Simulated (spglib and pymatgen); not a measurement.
# Tl₃GeTe₃ structure problem

Space group P-1 (No. 2); a = 9.7055 Å, b = 9.8950 Å, c = 10.6331 Å, α = 89.44°, β = 82.97°, γ = 79.24°

```json
[
 {"atom": "Tl", "site": "2i", "symmetry": "1", "x": "0.1880", "y": "0.1576", "z": "0.1606"},
 {"atom": "Tl", "site": "2i", "symmetry": "1", "x": "0.3106", "y": "0.2834", "z": "0.7608"},
 {"atom": "Tl", "site": "2i", "symmetry": "1", "x": "0.5106", "y": "0.3748", "z": "0.3499"},
 {"atom": "Tl", "site": "2i", "symmetry": "1", "x": "0.8870", "y": "0.0471", "z": "0.3505"},
 {"atom": "Tl", "site": "2i", "symmetry": "1", "x": "0.0971", "y": "0.5715", "z": "0.3423"},
 {"atom": "Tl", "site": "2i", "symmetry": "1", "x": "0.3584", "y": "0.7728", "z": "0.0894"},
 {"atom": "Ge", "site": "2i", "symmetry": "1", "x": "0.4236", "y": "0.0156", "z": "0.4149"},
 {"atom": "Ge", "site": "2i", "symmetry": "1", "x": "0.9091", "y": "0.4281", "z": "0.0167"},
 {"atom": "Te", "site": "2i", "symmetry": "1", "x": "0.1313", "y": "0.6152", "z": "0.7423"},
 {"atom": "Te", "site": "2i", "symmetry": "1", "x": "0.3111", "y": "0.4409", "z": "0.0786"},
 {"atom": "Te", "site": "2i", "symmetry": "1", "x": "0.0030", "y": "0.7990", "z": "0.1097"},
 {"atom": "Te", "site": "2i", "symmetry": "1", "x": "0.6751", "y": "0.2113", "z": "0.5911"},
 {"atom": "Te", "site": "2i", "symmetry": "1", "x": "0.5774", "y": "0.0667", "z": "0.2100"},
 {"atom": "Te", "site": "2i", "symmetry": "1", "x": "0.2183", "y": "0.2227", "z": "0.4727"}
]
```

Primitive lattice vectors (Å):
```
 9.7055   0.0000   0.0000
 1.8473   9.7210   0.0000
 1.3017  -0.1407  10.5522
```

Q: Compute the reciprocal basis b1, b2, b3 (a_i·b_j = 2π δ_ij).

A: rows in 1/Å:
```
 0.6474  -0.1230  -0.0815
 0.0000   0.6463   0.0086
 0.0000   0.0000   0.5954
```

Zone volume 0.2492 Å⁻³.

Q: Reduce the Γ-centred 4×4×2 Monkhorst–Pack mesh by symmetry and time reversal: how many points are left?

A: 20 of 32.

Structure: Materials Project mp-17217, relaxed with DFT. (spglib and pymatgen; tolerance 0.01 Å.)
